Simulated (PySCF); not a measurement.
Gas-phase reaction: 2 Ge₂H₆ + 5 C₂H₆ + 2 C₃H₃ (propargyl) → 4 Ge(CH₃)₄

Computed with PySCF and rigid-rotor harmonic-oscillator thermochemistry at 1 bar. † marks an energy on the PBE0/def2-TZVP geometry and frequencies; other levels use their own. CCSD(T) freezes the core. 6-31G* has spherical d functions here. Open shells (unrestricted): C₃H₃ (propargyl) (multiplicity 2); the rest are closed-shell singlets. B3LYP is the form with VWN-RPA correlation. Ge: all electrons, no relativistic terms. CCSD(T) isn't extrapolated to the basis-set limit. The harmonic model lacks anharmonicity and excited electronic states, which grow with temperature; levels with a mode under 35 cm⁻¹ are left out. Internal rotation in Ge₂H₆, C₂H₆, Ge(CH₃)₄ is treated as a harmonic vibration of one conformer, which makes the entropy rough. Warning, large T1 diagnostic: C₃H₃ (propargyl) (CCSD(T)/def2-SVP†). Warning, spin contamination: C₃H₃ (propargyl) (CCSD(T)/def2-SVP†, HF/6-31G*, HF/def2-TZVP†).

ΔH° and ΔS° at 298 K: B3LYP/6-31G* -827 kJ, -732 J/K; B3LYP/def2-TZVP† -851 kJ, -735 J/K; BLYP/def2-TZVP† -776 kJ, -735 J/K; CCSD(T)/def2-SVP† -892 kJ, -735 J/K; HF/6-31G* -675 kJ, -755 J/K; HF/def2-TZVP† -723 kJ, -735 J/K.

Q: With the heat capacities included, give log10 K (1 bar) at 600, 800, 1000, 1200, 2000 K from B3LYP/6-31G*, B3LYP/def2-TZVP†, BLYP/def2-TZVP†, CCSD(T)/def2-SVP†, HF/6-31G*, HF/def2-TZVP†.

A: 
| T (K) | B3LYP/6-31G* | B3LYP/def2-TZVP† | BLYP/def2-TZVP† | CCSD(T)/def2-SVP† | HF/6-31G* | HF/def2-TZVP† |
|---|---|---|---|---|---|---|
| 600 | 34.3 | 36.3 | 29.8 | 39.9 | 19.9 | 25.2 |
| 800 | 16.9 | 18.4 | 13.5 | 21.1 | 5.7 | 10.1 |
| 1000 | 6.5 | 7.8 | 3.9 | 9.9 | -2.7 | 1.1 |
| 1200 | -0.3 | 0.8 | -2.4 | 2.6 | -8.2 | -4.7 |
| 2000 | -13.4 | -12.6 | -14.6 | -11.6 | -18.7 | -16.0 |
